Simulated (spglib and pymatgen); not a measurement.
# YAl$_{7}$Cu$_{5}$ in Imm2

Space group Imm2 (No. 44); a = 5.0760 Å, b = 8.6704 Å, c = 8.6007 Å, α = 90.00°, β = 90.00°, γ = 90.00°

| atom | site | symmetry | x | y | z |
|---|---|---|---|---|---|
| Y | 2a | mm2 | 0.0000 | 0.0000 | 0.9997 |
| Al | 2a | mm2 | 0.0000 | 0.0000 | 0.6496 |
| Al | 2a | mm2 | 0.0000 | 0.0000 | 0.3446 |
| Al | 4d | m.. | 0.5000 | 0.1520 | 0.4921 |
| Al | 2b | mm2 | 0.0000 | 0.5000 | 0.2728 |
| Al | 4d | m.. | 0.5000 | 0.2097 | 0.0072 |
| Cu | 8e | 1 | 0.2485 | 0.2527 | 0.2519 |
| Cu | 2b | mm2 | 0.5000 | 0.0000 | 0.2270 |

Q: What layers does a cut along (110) meet, and what is the surface unit cell?

A: Surface mesh 6.613 Å × 6.613 Å, angle 98.9°, area 43.21 Å². The stacking repeats (up to a lateral shift) every 4.381 Å. Layers (atoms within 0.1 Å grouped), per mesh:

```tsv
layer	height (Å)	atoms	gap to next (Å)
1	0.00	Al	0.25
2	0.25	Al	0.67
3	0.92	Cu3 Al	0.67
4	1.58	Al	0.25
5	1.84	Al	1.27
6	3.11	Cu2 Al2 Y	1.27
```

Structure: Materials Project mp-1216017, relaxed with DFT. Analysis: spglib and pymatgen, 0.01 Å.
